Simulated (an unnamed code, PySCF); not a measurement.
Species: cyanogen, C2N2, net charge 0, singlet state. SMILES: C(#N)C#N
Coordinates optimised at B3LYP-D3(BJ)/def2-TZVP (unnamed code):
```xyz
4

N      0.0000     0.0000    -1.8403
C      0.0000     0.0000    -0.6880
C      0.0000     0.0000     0.6880
N      0.0000     0.0000     1.8403
```

Property: atomisation energy (electronic, to ground-state atoms), in kcal/mol. Cores are frozen in the correlated levels unless marked. UHF or UKS for open shells. Spin-orbit coupling is left out. Non-relativistic. The coupled-cluster limit lacks core correlation, which all-electron functionals hold. Basis-set limits of correlation are two-point, X^-3; Hartree-Fock from the larger set. The bracket is a focal-point correction in the basis named.

```
level                                                                 program  atomisation energy (kcal/mol)  minus last row
-------------------------------------------------------------  --------------  -----------------------------  --------------
HF/aug-cc-pVQZ                                                        unnamed                          293.4          -204.6
TPSS/def2-TZVPD                                                         PySCF                          504.5             6.5
r2SCAN-D4/def2-TZVPD                                          unnamed + dftd4                          498.3             0.3
PBE0-D4/def2-TZVP                                             unnamed + dftd4                          506.1             8.1
r2SCAN0/def2-TZVPD                                                    unnamed                          473.0           -25.0
PW6B95-D3(BJ)/def2-TZVPD                                        PySCF + dftd3                          504.7             6.7
B2GP-PLYP/def2-TZVPD                                                  unnamed                          498.7             0.7
RI-MP2/aug-cc-pVTZ                                                    unnamed                          512.0            14.0
SCS-MP2/6-31G                                                         unnamed                          426.5           -71.5
CCSD/STO-3G                                                           unnamed                          405.8           -92.2
CCSD/aug-cc-pVDZ                                                      unnamed                          431.6           -66.4
CCSD/aug-cc-pVTZ                                                      unnamed                          462.2           -35.8
CCSD/cc-pVQZ                                                          unnamed                          470.6           -27.4
RI-MP2/CBS(aug-cc-pVTZ,aug-cc-pVQZ)+[CCSD(T)-MP2]/aug-cc-pVQZ         unnamed                          498.0             0.0
CCSD(T)/CBS(aug-cc-pVTZ,aug-cc-pVQZ)                                  unnamed                          498.0             0.0
```

The Hartree-Fock reference is unstable (checked in the largest basis), which strains HF and MP2.
